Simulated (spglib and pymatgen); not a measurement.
```cif
data_P8Pr4Se24Tl4
_chemical_formula_sum 'Pr4 Tl4 P8 Se24'
_space_group_name_H-M_alt 'P21/c'
_space_group_IT_number 14
_space_group_name_Hall '-P 2ybc'
_cell_length_a 12.53643
_cell_length_b 7.83290
_cell_length_c 12.04215
_cell_angle_alpha 90.000
_cell_angle_beta 109.441
_cell_angle_gamma 90.000
loop_
_atom_site_label
_atom_site_type_symbol
_atom_site_symmetry_multiplicity
_atom_site_Wyckoff_symbol
_atom_site_fract_x
_atom_site_fract_y
_atom_site_fract_z
_atom_site_occupancy
Pr1 Pr 4 e 0.35010 0.60300 0.09490 1
Tl1 Tl 4 e 0.12670 0.41220 0.37480 1
P1 P 4 e 0.32200 0.09650 0.25490 1
P2 P 4 e 0.20830 0.88110 0.26890 1
Se1 Se 4 e 0.12830 0.78460 0.08710 1
Se2 Se 4 e 0.67150 0.18560 0.13100 1
Se3 Se 4 e 0.55220 0.47350 0.31420 1
Se4 Se 4 e 0.21150 0.29010 0.13940 1
Se5 Se 4 e 0.40870 0.19270 0.43660 1
Se6 Se 4 e 0.10760 0.98200 0.37160 1
```

### Question
List the strongest reflections for Cu Kα radiation (λ = 1.54184 Å).

### Answer
Simulated powder pattern, Cu Kα, λ = 1.54184 Å (kinematic, ideal powder, no thermal factors, no anomalous dispersion; the 30 strongest lines at most, above 1 %, up to 2θ = 90°):

| 2θ (°) | d (Å) | I/Imax (%) | hkl |
|---|---|---|---|
| 16.86 | 5.258 | 28 | (111) |
| 17.70 | 5.012 | 24 | (-2 0 2) |
| 18.81 | 4.718 | 14 | (210) |
| 19.31 | 4.597 | 27 | (012) |
| 24.40 | 3.648 | 52 | (-1 2 1) |
| 24.93 | 3.572 | 15 | (-1 1 3) |
| 25.11 | 3.547 | 17 | (202) |
| 28.93 | 3.086 | 100 | (-2 2 2) |
| 29.05 | 3.074 | 14 | (-4 0 2)+(-3 1 3) |
| 29.37 | 3.041 | 23 | (113) |
| 30.24 | 2.955 | 44 | (400) |
| 31.26 | 2.861 | 46 | (-4 1 2) |
| 31.30 | 2.857 | 19 | (-3 2 1) |
| 31.51 | 2.839 | 48 | (004) |
| 32.19 | 2.781 | 23 | (-2 1 4) |
| 33.58 | 2.669 | 15 | (014) |
| 34.10 | 2.629 | 34 | (222) |
| 35.01 | 2.563 | 39 | (321) |
| 35.31 | 2.542 | 37 | (-3 2 3) |
| 35.57 | 2.524 | 24 | (123) |
| 35.83 | 2.506 | 46 | (-4 0 4) |
| 36.68 | 2.450 | 16 | (131) |
| 37.66 | 2.388 | 24 | (230) |
| 37.93 | 2.372 | 22 | (032) |
| 43.17 | 2.095 | 13 | (511) |
| 44.59 | 2.032 | 13 | (115) |
| 46.27 | 1.962 | 14 | (-2 3 4) |
| 58.80 | 1.570 | 13 | (-3 2 7) |
| 63.41 | 1.467 | 15 | (-3 5 1) |
| 63.78 | 1.459 | 14 | (-1 5 3) |

The structure is the DFT-relaxed one (GGA, GGA+U or r2SCAN) of Materials Project entry mp-1195020. (spglib and pymatgen; tolerance 0.01 Å.)
